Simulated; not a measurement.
**Sc2NF2 MXene monolayer in a perpendicular field**

Aim: how the Sc2NF2 MXene monolayer screens a field along its normal, and what the field does to its bands. A positive field points along +c.

Calculated with an electronic-structure code; plane-wave DFT, PBE-D3(BJ), built-in PAW (set soft_1); PAW set soft_1.

Most raw output is cut from this account.

## Step 1: The structure

The cell holds 5 atoms: 2 F, 2 Sc and 1 N. Cell: a = 3.155 Å, b = 3.155 Å, c = 40.180 Å, α = 90.0°, β = 90.0°, γ = 120.0°. Vacuum lies along c.

## Step 2: Relaxing the slab

The starting cell is a guess, so the in-plane lattice and the atoms are relaxed first, with the slab cut off from its images along the normal.

The input, input.yaml:

```yaml
crystal:
  lattice:
    - [3.15458, 0.0, 0.0]
    - [-1.57729, 2.7319464183, 0.0]
    - [0.0, 0.0, 40.1802396943]
  atoms:
    - { symbol: F, position: [0.3333333333, 0.6666666667, 0.4430038281] }
    - { symbol: Sc, position: [0.6666666667, 0.3333333333, 0.4690217571], spin: 1.0 }
    - { symbol: "N", position: [0.0, 0.0, 0.5] }
    - { symbol: Sc, position: [0.3333333333, 0.6666666667, 0.5309782429], spin: 1.0 }
    - { symbol: F, position: [0.6666666667, 0.3333333333, 0.5569961719] }
  periodic: [true, true, false]
magnetization:
  spin_polarized: true
kpoints:
  mp_grid: { grid: [12, 12, 1] }
hamiltonian:
  xc: pbe
  dispersion: d3bj
  pseudopotentials: { kind: paw, paw: { folder: soft_1 } }
scf:
  occupations: { method: fermi_dirac, width: 0.05 }
  convergence: { dr2_threshold: 1.0e-09 }
relax:
  f_tol: 0.004
  max_steps: 90
  cell: {}
output:
  write_potential: true
  write_density: true
  volumetric_format: npy
```

On the command line:

```bash
$ dft run input.yaml --threads 2 --pin off --max-ram 3072MiB --backend cpu --events-out ev --progress --plain --runs-dir out
```

The job ended after 52 s (2 threads of Intel Xeon 6975P-C (Granite Rapids), shared host; peak memory 0.82 GiB; 1.7 min of CPU time).

Step by step:

```csv
step,energy less that of the first step (eV),largest force component (eV/Å),volume (Å³)
1,0.0000,1.9359,346.28
2,-0.2616,0.3159,345.45
3,-0.2753,0.0430,348.80
4,-0.2757,0.0222,350.12
5,-0.2757,0.0007,350.23
6*,-0.2771,0.0007,350.23
7,-0.2770,0.0002,350.41
8*,-0.2771,0.0002,350.41
```

Relaxation steps marked * repeat the geometry before them on a plane-wave basis chosen anew for their cell, so energy and pressure can jump there.

The run keeps the 12 symmetry operations that it works with, so distortions that break them were not tested.

```csv
cell as run,before,after,change
a (Å),3.155,3.173,+0.6 %
b (Å),3.155,3.173,+0.6 %
```

The atoms that moved most (Å, along periodic axes as changes of fractional coordinates times the final cell, across vacuum about the mean position):

```csv
atom,dx,dy,dz,length
F5,0.000,0.000,0.131,0.131
F1,0.000,0.000,-0.131,0.131
Sc2,0.000,0.000,0.022,0.022
Sc4,0.000,0.000,-0.022,0.022
```

Final coordinates:

```xyz
5
Lattice="3.1733 0.0000 0.0000 -1.5867 2.7482 0.0000 0.0000 0.0000 40.1802" Properties=species:S:1:pos:R:3
F     0.0000    1.8321   17.6691
Sc    1.5867    0.9161   18.8675
N     0.0000    0.0000   20.0901
Sc    0.0000    1.8321   21.3128
F     1.5867    0.9161   22.5111
```

Numbers from this step:

* energy at zero smearing: -6282.0988 eV

The lattice constant a goes from 3.155 to 3.173 Å.

## Step 3: Single point, field 0

A sawtooth potential applies the field, turning back in the middle of the vacuum. With the dipole correction the typed value is the field outside the slab. The induced dipole is small, so the SCF threshold is tight.

The cell differs from the one that the last finished run ended in (c 40.180 → 22.842 Å).

The input, input.yaml:

```yaml
crystal:
  lattice:
    - [3.1733326851, 0.0, 0.0]
    - [-1.5866663426, 2.74818672, 0.0]
    - [0.0, 0.0, 22.8419468672]
  atoms:
    - { symbol: F, position: [0.3333333333, 0.6666666667, 0.3940119488] }
    - { symbol: Sc, position: [0.6666666667, 0.3333333333, 0.4464732809] }
    - { symbol: "N", position: [0.0, 0.0, 0.5] }
    - { symbol: Sc, position: [0.3333333333, 0.6666666667, 0.5535267191] }
    - { symbol: F, position: [0.6666666667, 0.3333333333, 0.6059880512] }
kpoints:
  mp_grid: { grid: [18, 18, 1] }
  band_path:
    path: [[0, 0, 0], [0.5, 0, 0], [0.33333333, 0.33333333, 0], [0, 0, 0]]
    npoints: 16
hamiltonian:
  xc: pbe
  dispersion: d3bj
  pseudopotentials: { kind: paw, paw: { folder: soft_1 } }
scf:
  occupations: { method: fermi_dirac, width: 0.02585 }
  convergence: { dr2_threshold: 1.0e-10 }
efield:
  axis: 3
  dipole_correction: true
  ramp_position: 0.97
  ramp_width: 0.06
  amplitude: 0
output:
  dos: { projected: true, e_range: [-6, 5] }
  write_potential: true
  write_density: true
  volumetric_format: npy
  elf: true
```

Wall time 9.6 s (2 threads); peak memory 0.6 GiB; 19 s of CPU time.

Numbers from this step:

```yaml
energy_at_zero_smearing: -6282.0991 eV
work_function_upper_face: 3.838 eV
dipole_along_the_normal: 1.49e-7 e·Å
```

Running mean over a fixed 2.7 Å (it still follows the layers) of the planar mean; the ramp of the sawtooth is left out. Table of electron's electrostatic potential energy less the Fermi level by z:

```csv
z (Å),electron's electrostatic potential energy less the Fermi level (eV)
3,3.84
4,3.84
5,3.84
6,3.83
7,3.68
8,0.575
9,-5.11
10,-9.34
11,-9.96
12,-9.82
13,-8.95
14,-4.07
15,1.26
16,3.75
17,3.84
18,3.84
19,3.84
```

The density of states has structure finer than the step of the table below, so its rows give means over 0.25 eV, whole bins alone (the curve runs from -6 to 1.99 eV). Peaks (eV: height): -5.060: 7.75, -4.350: 36.5.

Table of density of states by energy, zero at the Fermi level; means over each step:

energy (eV), density of states (states/eV a cell) and a bar:
```
    -5.50        0.0 
    -5.25        1.8 ######
    -5.00        3.4 ############
    -4.75        1.7 ######
    -4.50        4.2 ###############
    -4.25        8.5 ##############################
    -4.00        3.3 ############
    -3.75        2.0 #######
    -3.50        0.2 #
    -3.25        0.0 
    -3.00        0.0 
    -2.75        0.0 
    -2.50        0.0 
    -2.25        0.0 
    -2.00        0.0 
    -1.75        0.0 
    -1.50        0.0 
    -1.25        0.0 
    -1.00        0.2 #
    -0.75        0.9 ###
    -0.50        1.0 ####
    -0.25        1.1 ####
     0.00        1.2 ####
     0.25        1.6 ######
     0.50        1.1 ####
     0.75        1.5 #####
     1.00        2.1 ########
     1.25        1.7 ######
     1.50        1.7 ######
     1.75        1.5 #####
```

Projected DOS per atom over height of the atomic layer and energy from the Fermi level. Layers: F Sc N Sc F from below.

Ten even steps from '_' (0.0 states/eV) to '@' (4.7 states/eV), each cell a mean:
```
__..__..__
__..__..__
__..__..__
__..__..__
__..__..__
__..__..__
__..__..__
__________
__________
__________
__________
__________
__________
__________
__________
____..____
____==____
__..@@..__
____::____
____==____
__________
__________
```
Columns: height of the atomic layer (Å) from 9 to 13.8; rows upwards: energy from the Fermi level (eV) from -5.96 to 1.96.

The electronic bands at the labelled points (eV, zero at the Fermi level):

```csv
point,band 17,band 18,band 19,band 20,band 21,band 22,band 23,band 24
Γ,-7.00,-4.54,-3.58,-3.58,0.92,0.92,1.06,2.16
halfway,-7.04,-4.65,-4.37,-3.81,-0.18,1.58,1.80,2.17
M,-7.09,-5.26,-4.29,-3.92,-0.95,2.04,2.76,2.87
halfway,-7.05,-5.18,-4.41,-4.32,-0.14,2.12,2.25,2.40
K,-7.05,-4.95,-4.95,-4.36,1.17,1.55,1.55,2.57
halfway,-7.06,-4.73,-4.37,-4.08,0.38,0.63,2.36,2.51
Γ,-7.00,-4.54,-3.58,-3.58,0.92,0.92,1.06,2.16
```

Electrostatic potential energy in the ca plane at fractional y = 0.333, with atoms of Sc and F within 0.2 Å of it. With pseudopotentials it is smooth inside the atoms' cores, unlike the true potential.

Values in eV, 5 rows by 16 columns, each cell a mean:
```
  5   5   5   5   5   5   4  -2 -26 -14  -1  -3 -14   4   5   5
  5   5   5   5   5   5   4  -5 -39 -25   0  -7 -39   1   5   5
  5   5   5   5   5   5   4  -2 -27 -14  -1  -3 -15   4   5   5
  5   5   5   5   5   5   4   1  -4  -1  -4  -9   1   4   5   5
  5   5   5   5   5   5   4   1  -3  -1  -4  -9   1   4   5   5
```
Columns run along c (16.0 Å, from fractional 0.07 to 0.77 of the cell; values clipped at the 3rd and 97th percentile), rows up along a (3.2 Å). Atoms in or near the plane, at fractional coordinates: Sc at (0.45, 0.67), F at (0.61, 0.67).

Valence density in the ca plane at fractional y = 0.333, with atoms of Sc and F within 0.2 Å of it. It is the smooth field of the valence electrons, not physical close to the nuclei.

Ten steps, logarithmic in the rise over the least value, from '0' (0 e/Å³) to '9' (11 e/Å³), each cell a mean:
```
00000000000000001124553222212344210000000000
00000000000000000147886311113688520000000000
00000000000000000158997311114799620000000000
00000000000000000136885321113687520000000000
00000000000000001123443222222343210000000000
00000000000000012222222333332211000000000000
00000000000000012322122333333110000000000000
00000000000000011222222333232211000000000000
```
Columns run along c (16.0 Å, from fractional 0.12 to 0.82 of the cell), rows up along a (3.2 Å). Atoms in or near the plane, at fractional coordinates: Sc at (0.45, 0.67), F at (0.61, 0.67).

ELF in the ca plane at fractional y = 0.333, with atoms of Sc and F within 0.2 Å of it. It is the smooth field of the valence electrons, not physical close to the nuclei.

Values, 5 rows by 16 columns, each cell a mean:
```
0.00 0.00 0.00 0.00 0.00 0.00 0.03 0.10 0.49 0.30 0.22 0.24 0.73 0.36 0.02 0.00
0.00 0.00 0.00 0.00 0.00 0.00 0.00 0.13 0.42 0.41 0.15 0.44 0.70 0.51 0.04 0.00
0.00 0.00 0.00 0.00 0.00 0.00 0.04 0.11 0.49 0.30 0.21 0.25 0.72 0.36 0.02 0.00
0.00 0.00 0.00 0.00 0.00 0.01 0.16 0.44 0.12 0.44 0.34 0.16 0.16 0.06 0.00 0.00
0.00 0.00 0.00 0.00 0.00 0.01 0.17 0.45 0.11 0.45 0.34 0.15 0.13 0.05 0.00 0.00
```
Columns run along c (16.0 Å, from fractional 0.07 to 0.77 of the cell), rows up along a (3.2 Å). Atoms in or near the plane, at fractional coordinates: Sc at (0.45, 0.67), F at (0.61, 0.67).

The work function of the upper face is 3.84 eV.

## Step 4: Atoms held, field 0.1 V/Å

Edit input.yaml of step 3 so:

```diff
@@ -26,7 +26,6 @@
   dipole_correction: true
-  ramp_position: 0.97
-  ramp_width: 0.06
-  amplitude: 0
+  ramp_position: 0.9343
+  ramp_width: 0.1313
+  amplitude: 0.1
 output:
-  dos: { projected: true, e_range: [-6, 5] }
   write_potential: true
@@ -34,2 +33 @@
   volumetric_format: npy
-  elf: true
```

The job ended after 9.1 s (2 threads; peak memory 0.55 GiB; 18 s of CPU time).

The dipole is 0.0239 e·Å.

## Step 5: Atoms held, field -0.1 V/Å

Edit input.yaml of step 4 so:

```diff
@@ -28,3 +28,3 @@
   ramp_width: 0.1313
-  amplitude: 0.1
+  amplitude: -0.1
 output:
```

The job ended after 9.6 s (2 threads; peak memory 0.53 GiB).

The dipole is -0.0239 e·Å.

## Step 6: Response, atoms held

This step: plane-wave DFT, PBE-D3(BJ), built-in PAW (set soft_1); response to a field along the normal, atoms held; PAW set soft_1.

The dipoles give the slope, and the difference of two potentials shows where the field is screened.

Numbers from this step:

| Property | Result |
| --- | --- |
| equivalent conductor thickness p/(ε₀AE) | 4.965 Å |
| distance between the outer atoms | 4.842 Å |

The dipole of the cell by applied field:

```csv
applied field (V/Å),dipole of the cell (e·Å)
-0.1000,-0.0239
0.0000,1.5e-7
0.1000,0.0239
```

Local field over the applied field, running mean. From the potentials at -0.1 and 0.1 V/Å; running mean over 2.5 Å. The local field over applied field by z:

```csv
z (Å),local field over applied field
4.5,1.000
5.0,1.000
5.5,0.999
6.0,0.996
6.5,0.985
7.0,0.950
7.5,0.867
8.0,0.749
8.5,0.612
9.0,0.467
9.5,0.321
10.0,0.208
10.5,0.128
11.0,0.0756
11.5,0.0581
12.0,0.0895
12.5,0.150
13.0,0.239
13.5,0.365
14.0,0.514
14.5,0.656
15.0,0.789
15.5,0.898
16.0,0.965
16.5,0.990
17.0,0.997
17.5,0.999
18.0,1.000
18.5,1.000
```

Electrons, planar mean, per unit field. Table of induced electron density by z:

```csv
z (Å),induced electron density (e/Å³ per V/Å)
4.14,4.8e-8
4.57,2.4e-7
5.00,7.0e-7
5.28,1.6e-6
5.71,5.6e-6
6.14,1.9e-5
6.57,6.3e-5
6.85,1.4e-4
7.28,4.1e-4
7.71,0.00113
8.14,0.00256
8.42,0.00322
8.85,0.00121
9.28,0.00134
9.71,5.2e-4
9.99,0.00149
10.42,0.00118
10.85,8.5e-4
11.28,-4.4e-5
11.56,4.4e-5
11.99,-8.5e-4
12.42,-0.00118
12.85,-0.00149
13.13,-5.2e-4
13.56,-0.00134
13.99,-0.00120
14.42,-0.00322
14.70,-0.00256
15.13,-0.00113
15.56,-4.1e-4
15.99,-1.4e-4
16.27,-6.3e-5
16.70,-1.9e-5
17.13,-5.6e-6
17.56,-1.6e-6
17.85,-7.0e-7
18.27,-2.4e-7
18.70,-4.8e-8
```

By hand: between -0.1 and 0.1 V/Å the dipole changes by 0.04786 e·Å, a slope of 0.2393 e·Å²/V. A perfect conductor of thickness t has p = ε₀AEt, so t = 180.95 × 0.2393 / 8.721 = 4.97 Å (e/ε₀ = 180.95 V·Å, A in Å²).

The induced dipole is that of a conductor 4.97 Å thick.

## Step 7: Summary of results

| Property | Result |
| --- | --- |
| gap without field | none |
| work function, upper face | 3.84 eV |
| equivalent conductor thickness, atoms held | 4.97 Å |

The induced dipole equals that of a perfect conductor 4.97 Å thick, while the outer atoms lie 4.84 Å apart. There is no gap over 0.03 eV, with or without the field. The first relaxation ran with spin and lost its moment, and the later runs have none; other magnetic states were not tried. The MXene's terminations sit over the metal atoms of its far layer; the site over carbon or nitrogen, which some compounds prefer, was not run.

[Logs are printed without paths, hosts, clocks, repeated set-up lines and the standing remarks that a program may print on its own settings, such as how far it seeks lower states.]

[Hosts, paths, dates, database ids (printed as entryN), source tags and the programs' standing remarks are cut or masked in the printed files.]

[Maps of the electrostatic potential energy from the program leave out the sawtooth potential of an applied field or a dipole correction, so their vacuum need not be flat; planar profiles and work functions include it.]
